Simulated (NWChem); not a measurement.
```csv
,SMILES,formula,geometry optimised at
A,N#CC1=CO[SiH2]1,C3H3NOSi,PBE0/def2-SVP
B,C#C[SiH2]OC#N,C3H3NOSi,PBE0/def2-SVP
C,C1=CO[SiH2]O1,C2H4O2Si,PBE0/def2-SVP
D,O[Si@@H]1C=CO1,C2H4O2Si,PBE0/def2-SVP
```

Question: Rank by dipole moment, lowest first, as NWChem gives it at B3LYP/def2-TZVP. Flexible species stand in one conformer each, which need not be the lowest.

Answer: C (0.03 D), D (1.80 D), A (4.04 D), B (4.98 D)
